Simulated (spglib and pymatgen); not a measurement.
Simulated powder pattern, Fe Kα, λ = 1.93735 Å (kinematic, ideal powder, no thermal factors, no anomalous dispersion; the 14 strongest lines at most, above 1 %, up to 2θ = 90°):

```
2θ (°)  I/Imax (%)
------  ----------
37.89          100
44.03           42
64.03           38
76.88           41
80.98           10
```

**Question.** To which candidate does the pattern belong?
(A) BeTe, F-43m (No. 216), a = b = c = 5.6629 Å, α = β = γ = 90.00°
(B) Be5Pt, F-43m (No. 216), a = b = c = 5.9626 Å, α = β = γ = 90.00°
(C) SnSe, Fm-3m (No. 225), a = b = c = 6.0209 Å, α = β = γ = 90.00°
(D) BeSe, F-43m (No. 216), a = b = c = 5.1679 Å, α = β = γ = 90.00°

**Answer.** D, BeSe, F-43m (No. 216), a = b = c = 5.1679 Å, α = β = γ = 90.00°

Other candidates: Be5Pt, DFT-relaxed, Materials Project mp-1072399; BeTe, DFT-relaxed, Materials Project mp-252; SnSe, DFT-relaxed, Materials Project mp-2693.

The structure is the DFT-relaxed one (GGA, GGA+U or r2SCAN) of Materials Project entry mp-1541. (spglib and pymatgen; tolerance 0.01 Å.)
